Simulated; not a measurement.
Potential energy curve for HF, singlet.

UHF/cc-pVDZ; CASSCF(8,5)/cc-pVDZ; RCCSDT(Q) = CCSDT(Q) on RHF/cc-pVDZ, frozen core run with an electronic-structure code.

Total energies in hartree (comparable only within one method and basis):

```
R / Å         UHF  CASSCF(8,5)   RCCSDT(Q)
-----  ----------  -----------  ----------
0.64    -99.83880    -99.85247  -100.03536
0.69    -99.91837    -99.93368  -100.11732
0.74    -99.96870    -99.98577  -100.16996
0.77    -99.98864   -100.00683  -100.19127
0.81   -100.00622   -100.02599  -100.21066
0.83   -100.01190   -100.03250  -100.21724
0.86   -100.01727   -100.03916  -100.22396
0.89   -100.01953   -100.04277  -100.22756
0.92   -100.01929   -100.04393  -100.22866
0.95   -100.01703   -100.04315  -100.22775
1.00   -100.00987   -100.03858  -100.22283
1.04   -100.00188   -100.03280  -100.21666
1.11    -99.98477   -100.01987  -100.20280
1.18    -99.96532   -100.00504  -100.18676
1.28    -99.93593    -99.98310  -100.16266
1.40    -99.90798    -99.95832  -100.13478
1.54    -99.89156    -99.93375  -100.10620
1.75    -99.88118    -99.90683           —
1.92    -99.87781    -99.89273           —
2.19    -99.87572    -99.88033           —
2.58    -99.87489    -99.87369           —
2.99    -99.87465    -99.87180           —
```

Dashes: no converged value, or the column stops at the first point that the program doubted or that broke a chosen test of continuity, which isn't proof of a fault.

The unrestricted determinant behind UHF is spin-contaminated at 1.40 to 2.99 Å (<S²> up to 1.0, against 0.00 for a pure singlet). The T1 diagnostic of CCSD on the restricted reference of RCCSDT(Q) exceeds 0.045 at 1.92 to 2.99 Å.
